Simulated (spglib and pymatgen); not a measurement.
## Ce3S2O3: one structure

Input:

```
Ce3S2O3
1.0
    6.84150     0.00000     0.00000
    0.00000     3.96620     0.00000
    0.00000     0.00000    21.52434
Ce S O
12 8 12
Direct
  0.22260   0.75000   0.97360
  0.77740   0.25000   0.02640
  0.27740   0.25000   0.47360
  0.72260   0.75000   0.52640
  0.28560   0.75000   0.63310
  0.71440   0.25000   0.36690
  0.21440   0.25000   0.13310
  0.78560   0.75000   0.86690
  0.29000   0.75000   0.31170
  0.71000   0.25000   0.68830
  0.21000   0.25000   0.81170
  0.79000   0.75000   0.18830
  0.00460   0.75000   0.72910
  0.99540   0.25000   0.27090
  0.49540   0.25000   0.22910
  0.50460   0.75000   0.77090
  0.50450   0.75000   0.07850
  0.49550   0.25000   0.92150
  0.99550   0.25000   0.57850
  0.00450   0.75000   0.42150
  0.14110   0.75000   0.87200
  0.85890   0.25000   0.12800
  0.35890   0.25000   0.37200
  0.64110   0.75000   0.62800
  0.37230   0.75000   0.52490
  0.62770   0.25000   0.47510
  0.12770   0.25000   0.02490
  0.87230   0.75000   0.97510
  0.11740   0.75000   0.16490
  0.88260   0.25000   0.83510
  0.38260   0.25000   0.66490
  0.61740   0.75000   0.33510
```

Problem. Determine the space group and list the independent atoms.

Solution. Orthorhombic, point group mmm, Pearson symbol oP32; the primitive cell holds 32 atoms. Sites, in one of the equivalent choices of origin:

Space group Pnma (No. 62); a = 6.8415 Å, b = 3.9662 Å, c = 21.5243 Å, α = 90.00°, β = 90.00°, γ = 90.00°

```
atom  site  symmetry       x       y       z
----  ----  --------  ------  ------  ------
Ce      4c       .m.  0.2774  0.2500  0.4736
Ce      4c       .m.  0.2144  0.2500  0.1331
Ce      4c       .m.  0.2100  0.2500  0.8117
S       4c       .m.  0.4954  0.2500  0.2291
S       4c       .m.  0.0045  0.7500  0.4215
O       4c       .m.  0.3589  0.2500  0.3720
O       4c       .m.  0.1277  0.2500  0.0249
O       4c       .m.  0.1174  0.7500  0.1649
```

The structure is the DFT-relaxed one (GGA, GGA+U or r2SCAN) of Materials Project entry mp-510277. Analysis: spglib and pymatgen, 0.01 Å.
